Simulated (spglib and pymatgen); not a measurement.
Simulated powder pattern, Co Kα, λ = 1.79026 Å (kinematic, ideal powder, no thermal factors, no anomalous dispersion; the 14 strongest lines at most, above 1 %, up to 2θ = 90°):

```json
[
 {"2θ (°)": "19.81", "I/Imax (%)": "85"},
 {"2θ (°)": "28.16", "I/Imax (%)": "100"},
 {"2θ (°)": "34.67", "I/Imax (%)": "45"},
 {"2θ (°)": "40.25", "I/Imax (%)": "22"},
 {"2θ (°)": "45.24", "I/Imax (%)": "72"},
 {"2θ (°)": "49.84", "I/Imax (%)": "60"},
 {"2θ (°)": "58.23", "I/Imax (%)": "12"},
 {"2θ (°)": "62.14", "I/Imax (%)": "20"},
 {"2θ (°)": "65.91", "I/Imax (%)": "25"},
 {"2θ (°)": "69.57", "I/Imax (%)": "15"},
 {"2θ (°)": "73.15", "I/Imax (%)": "7.6"},
 {"2θ (°)": "76.66", "I/Imax (%)": "17"},
 {"2θ (°)": "80.13", "I/Imax (%)": "28"},
 {"2θ (°)": "86.95", "I/Imax (%)": "4.0"}
]
```

Problem. To which candidate does the pattern belong?
A. Hf2Be17, R-3m, hexagonal axes (No. 166), a = b = 7.4742 Å, c = 10.8951 Å, α = β = 90.00°, γ = 120.00°
B. La2Zn17, R-3m, hexagonal axes (No. 166), a = b = 9.0296 Å, c = 13.1611 Å, α = β = 90.00°, γ = 120.00°
C. LaBe13, Fm-3c (No. 226), a = b = c = 10.4075 Å, α = β = γ = 90.00°
D. La7Pd3, P6₃mc (No. 186), a = b = 10.3554 Å, c = 6.6268 Å, α = β = 90.00°, γ = 120.00°

Solution. C, LaBe13, Fm-3c (No. 226), a = b = c = 10.4075 Å, α = β = γ = 90.00°

Other candidates: La2Zn17, DFT-relaxed, Materials Project mp-30709; Hf2Be17, DFT-relaxed, Materials Project mp-1105643; La7Pd3, DFT-relaxed, Materials Project mp-1105925.

Coordinates from mp-1193251 of the Materials Project (computed, not measured). (spglib and pymatgen; tolerance 0.01 Å.)
